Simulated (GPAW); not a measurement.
# Si/Mo(110): work function by functional and basis, part 2 of 2

How far do functional and basis move the work function of Si/Mo(110)?

GPAW 26.7.0; GPAW, PAW setups; slab in vacuum, relaxation (the session's first sound run).

So far, upper work function (eV): step 2 (relaxing the atoms, PBE, GPAW) 5.22; step 5 (OptPBE vdW: xc = "optPBE-vdW", GPAW, PAW setups, GPAW) 5.37; step 6 (self-consistent run: xc = "vdW-DF2", GPAW, PAW setups, GPAW) 5.42; step 7 (self-consistent run: xc = "revPBE") 5.15; step 8 (self-consistent run: xc = "RPBE") 5.15.

**9. Real-space grid: mode = "fd"**

A real-space grid is a second complete basis, so it checks the plane-wave result.

run.py

```python
import json
import numpy as np
from ase import Atoms
from gpaw import GPAW

slab = Atoms(
    ['Mo', 'Mo', 'Mo', 'Mo', 'Si'],
    positions=[
        [0.00000, 0.00000, 8.00000],
        [2.22739, -0.00000, 10.22739],
        [0.00000, 0.00000, 12.45923],
        [2.22739, -0.00000, 14.69055],
        [0.00000, -0.00000, 16.78319]],
    cell=[[2.22739, -1.575, 0.0], [2.22739, 1.575, 0.0], [0.0, 0.0, 24.97599]],
    pbc=[True, True, False])

slab.calc = GPAW(mode='fd', h=0.18, xc='PBE', kpts={'size': (12, 12, 1), 'gamma': True},
                 occupations={'name': 'fermi-dirac', 'width': 0.1}, nbands='200%',
                 convergence={'density': 1e-05}, maxiter=200,
                 poissonsolver={'dipolelayer': 'xy'},
                 symmetry={'tolerance': 1e-3}, txt='slab.txt')
result = {}
energy = slab.get_potential_energy()
fermi = slab.calc.get_fermi_level()
v = slab.calc.get_electrostatic_potential().mean((0, 1)) - fermi
n = slab.calc.get_pseudo_density().mean((0, 1))
L = slab.cell[2, 2]
z = np.arange(len(v)) * L / len(v)
low, high = slab.positions[:, 2].min(), slab.positions[:, 2].max()
below, above = np.interp([low - 5.8, high + 5.8], z, v)
slopes = [np.interp(x, z, np.gradient(v, z)) for x in (low - 5.8, high + 5.8)]
eps = np.array([[slab.calc.get_eigenvalues(k, s) for k in range(len(slab.calc.get_ibz_k_points()))]
                for s in range(slab.calc.get_number_of_spins())]) - fermi
top, bottom = eps[eps < 0].max(), eps[eps > 0].min()
dipole = slab.get_dipole_moment()[2]
print(f'energy {energy:.4f} eV, Fermi level {fermi:.4f} eV, dipole {dipole:.5f} e A')
print(f'potential 5.8 A off the faces, from the Fermi level: lower {below:.4f} eV, upper {above:.4f} eV')
print(f'slope of the potential there: lower {slopes[0]:.5f}, upper {slopes[1]:.5f} eV/A')
print(f'nearest levels on the mesh: {top:.4f} and {bottom:.4f} eV')
print('magnetic moment', round(slab.get_magnetic_moment(), 3))
result.update(energy=energy, fermi=fermi, dipole=dipole, below=below, above=above, slopes=slopes, edges=[top, bottom],
              z=z.tolist(), v=v.tolist(), n=n.tolist(), positions=slab.positions.tolist(),
              forces=slab.get_forces(apply_constraint=False).tolist(), moments=slab.get_magnetic_moments().tolist())
json.dump(result, open('result.json', 'w'))
```

The run is started by

```console
$ OMP_NUM_THREADS=1 OPENBLAS_NUM_THREADS=1 python run.py
```

Elapsed: 32 min, on 1 thread of Arm Neoverse V1, shared host; peak memory 2 GiB.

This step gave:

```
dipole along the normal                    : -0.02267 e·Å
levels nearest the Fermi level on the mesh : -0.01424, 0.01118 eV from the Fermi level
upper work function                        : 5.220 eV
lower work function                        : 4.635 eV
```

The electrostatic potential energy of an electron (without an applied field's), less the Fermi level, planar mean oscillates, so the rows of the table below give means over windows of 2.23 Å about each position, cut where the curve ends. Its maxima inside the range that stand out by 2 % of the span (Å: eV): 9.1: -2.10, 11.3: -2.17, 13.6: -2.06, 15.8: -2.43. Its minima: 8.0: -28.1, 10.3: -28.5, 12.5: -28.5, 14.7: -28.4, 16.8: -18.6.

Table of electrostatic potential energy of an electron (without an applied field's), less the Fermi level, planar mean by z; means over each step:

z (Å), electrostatic potential energy of an electron (without an applied field's), less the Fermi level, planar mean (eV) and a bar from the least value:
```
     1.11        4.6 #############################
     3.34        4.6 #############################
     5.57        4.1 ############################
     7.80      -12.8 #
    10.03      -13.6 
    12.26      -13.5 
    14.49      -13.5 
    16.72       -8.2 ########
    18.95        4.7 #############################
    21.18        5.2 ##############################
    23.41        5.2 ##############################
```

The upper face's work function is 5.220 eV, against 5.221 eV in the first plane-wave PBE run at this geometry.

**10. Atomic orbitals: mode = "lcao"**

Atom-centred orbitals end a few angstrom from the surface, which tests how much the density's tail matters.

Edit run.py of step 9 so:

```diff
@@ -16,4 +16,4 @@
 
-slab.calc = GPAW(mode='fd', h=0.18, xc='PBE', kpts={'size': (12, 12, 1), 'gamma': True},
-                 occupations={'name': 'fermi-dirac', 'width': 0.1}, nbands='200%',
+slab.calc = GPAW(mode='lcao', basis='dzp', h=0.18, xc='PBE', kpts={'size': (12, 12, 1), 'gamma': True},
+                 occupations={'name': 'fermi-dirac', 'width': 0.1}, nbands='120%',
                  convergence={'density': 1e-05}, maxiter=200,
```

The job ended after 76 min (1 thread; peak memory 0.52 GiB).

This step gave:

```yaml
dipole_along_the_normal: -0.02158 e·Å
levels_nearest_the_fermi_level_on_the_mesh: -0.008764, 0.004862 eV from the Fermi level
upper_work_function: 5.188 eV
lower_work_function: 4.632 eV
```

The electrostatic potential energy of an electron (without an applied field's), less the Fermi level, planar mean oscillates, so the rows of the table below give means over windows of 2.23 Å about each position, cut where the curve ends. Its maxima inside the range that stand out by 2 % of the span (Å: eV): 9.1: -2.18, 11.3: -2.20, 13.6: -2.08, 15.8: -2.48. Its minima: 8.0: -28.2, 10.3: -28.7, 12.5: -28.6, 14.7: -28.5, 16.8: -18.7.

Table of electrostatic potential energy of an electron (without an applied field's), less the Fermi level, planar mean by z; means over each step:

z (Å), electrostatic potential energy of an electron (without an applied field's), less the Fermi level, planar mean (eV) and a bar from the least value:
```
     1.11        4.6 #############################
     3.34        4.6 #############################
     5.57        4.1 ############################
     7.80      -12.8 #
    10.03      -13.6 
    12.26      -13.6 
    14.49      -13.6 
    16.72       -8.3 #########
    18.95        4.7 #############################
    21.18        5.2 ##############################
    23.41        5.2 ##############################
```

The upper face's work function is 5.188 eV, against 5.221 eV in the first plane-wave PBE run at this geometry.

**11. All levels side by side**

Times are for 1 thread of Arm Neoverse V1, shared host. The series side by side:

```csv
no.,run,upper work function (eV),lower work function (eV),time,memory (GiB)
1,pw,5.221,4.635,5.1 min,0.33
2,LDA,5.387,4.930,5.1 min,0.33
3,optPBE vdW,5.365,4.811,5.7 min,0.45
4,vdW DF2,5.420,4.914,5.9 min,0.45
5,revPBE,5.151,4.508,4.8 min,0.33
6,RPBE,5.152,4.487,5.2 min,0.33
7,fd,5.220,4.635,32 min,2.0
8,lcao,5.188,4.632,76 min,0.52
```

**12. Side by side**

Results and costs are gathered.

This step: comparison of work functions, dipole and cost (GPAW 26.7.0).

Ladder, by row:

```csv
step,code,"work function, upper (eV)","work function, lower (eV)",dipole (e Å),wall time (s),peak memory (GiB),threads
pw,GPAW,5.221,4.635,-0.02266,303.6,0.33,1
LDA,GPAW,5.387,4.93,-0.01768,308.4,0.33,1
optPBE-vdW,GPAW,5.365,4.811,-0.02143,341.1,0.45,1
vdW-DF2,GPAW,5.42,4.914,-0.01958,356.9,0.45,1
revPBE,GPAW,5.151,4.508,-0.02489,289.8,0.33,1
RPBE,GPAW,5.152,4.487,-0.02572,312.2,0.33,1
fd,GPAW,5.22,4.635,-0.02267,1926,2.02,1
lcao,GPAW,5.188,4.632,-0.02158,4587,0.52,1
```

**13. Results**

```yaml
work_function_upper_and_lower_face: 5.221 and 4.635 eV
dipole_along_the_normal: -0.0227 e Å
```

What this shows: With plane waves and PBE the work function is 5.22 eV on the upper face and 4.64 eV on the lower. The two faces differ by 0.59 eV, the step that the slab's dipole makes (e p/(ε0 A) gives 0.58 eV), so the dipole layer is needed. Over the sound runs of the table the upper face's work function spans 5.151 (revPBE) to 5.420 eV (vdW-DF2). The cell of 7.02 Å² holds one Si, started on one chosen site; other sites and coverages weren't tried. The in-plane lattice was kept as typed, which isn't the functional's own and leaves some strain; spin-orbit coupling and temperature are left out.

[Logs are printed without paths, hosts, clocks, repeated set-up lines and the standing remarks that a program may print on its own settings, such as how far it seeks lower states.]

[Hosts, paths, dates, database ids (printed as entryN), source tags and the programs' standing remarks are cut or masked in the printed files.]
